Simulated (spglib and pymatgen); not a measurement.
# NaNdS₂ in R-3m

Space group R-3m, hexagonal axes (No. 166); a = b = 4.1220 Å, c = 19.8469 Å, α = β = 90.00°, γ = 120.00°

```tsv
atom	site	symmetry	x	y	z
Na	3b	-3m	0.0000	0.0000	0.5000
Nd	3a	-3m	0.0000	0.0000	0.0000
S	6c	3m	0.0000	0.0000	0.2546
```

All S atoms are moved by 0.15 Å along [100], the rest is kept.

What space group results, and how do the sites split?

Monoclinic, point group 2 (order 2, from 12), Pearson symbol mS8. Geometry alone; nothing is said of energy. Sites in one of the equivalent settings:

Space group C2 (No. 5); a = 7.139 Å, b = 4.122 Å, c = 7.031 Å, α = γ = 90.00°, β = 109.79°

```
atom  site  symmetry       x       y       z
----  ----  --------  ------  ------  ------
Na      2b         2  0.0000  0.5000  0.5000
Nd      2a         2  0.0000  0.0000  0.0000
S       4c         1  0.2454  0.4636  0.2361
```

Structure: Materials Project mp-999470, relaxed with DFT. Worked out with spglib and pymatgen to 0.01 Å.
